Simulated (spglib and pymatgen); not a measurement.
Space group Fddd, origin choice 1 (No. 70); a = 5.655 Å, b = 9.867 Å, c = 11.222 Å, α = β = γ = 90.00°

```
atom  site  symmetry       x       y       z
----  ----  --------  ------  ------  ------
Cr     16f       .2.  0.0000  0.3454  0.0000
Si      8a       222  0.0000  0.0000  0.0000
O      32h         1  0.0821  0.1472  0.3266
```

Task: Describe the stacking of atomic layers parallel to (110) and the surface mesh of an ideal cut.

Result: Surface mesh 5.686 Å × 11.222 Å, angle 90.0°, area 63.81 Å². The stacking repeats (up to a lateral shift) every 2.453 Å. Layers (atoms within 0.1 Å grouped), per mesh:

| layer | height (Å) | atoms | gap to next (Å) |
|---|---|---|---|
| 1 | 0.00 | O2 | 0.32 |
| 2 | 0.32 | Si2 | 0.32 |
| 3 | 0.64 | O2 | 0.44 |
| 4 | 1.08 | Cr2 | 0.37 |
| 5 | 1.44 | O2 | 0.20 |
| 6 | 1.65 | O2 | 0.37 |
| 7 | 2.01 | Cr2 | 0.44 |

Coordinates from mp-18800 of the Materials Project (computed, not measured). Worked out with spglib and pymatgen to 0.01 Å.
